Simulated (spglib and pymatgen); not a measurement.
# NdPt₅ structure problem

An unreduced description of a crystal follows.

```
NdPt5
1.0
   -2.69363     4.66550    -4.40496
   -2.69363     4.66550     0.00000
    8.08089    -4.66550     4.40496
Nd Pt
1 5
Direct
  0.48973   0.97565   0.42629
  0.15640   0.30898   0.09296
  0.82307   0.64231   0.75963
  0.48973   0.47565   0.92629
  0.98973   0.97565   0.42629
  0.48973   0.97565   0.92629
```

### Question
Find the space group, the conventional cell and the occupied Wyckoff positions.

### Answer
Hexagonal, point group 6/mmm, Pearson symbol hP6; the primitive cell holds 6 atoms. Sites, in one of the equivalent choices of origin:

Space group P6/mmm (No. 191); a = b = 5.3873 Å, c = 4.4050 Å, α = β = 90.00°, γ = 120.00°

| atom | site | symmetry | x | y | z |
|---|---|---|---|---|---|
| Nd | 1a | 6/mmm | 0.0000 | 0.0000 | 0.0000 |
| Pt | 2c | -6m2 | 0.3333 | 0.6667 | 0.0000 |
| Pt | 3g | mmm | 0.5000 | 0.5000 | 0.5000 |

The structure is the DFT-relaxed one (GGA, GGA+U or r2SCAN) of Materials Project entry mp-2359. By spglib and pymatgen, symprec 0.01 Å.
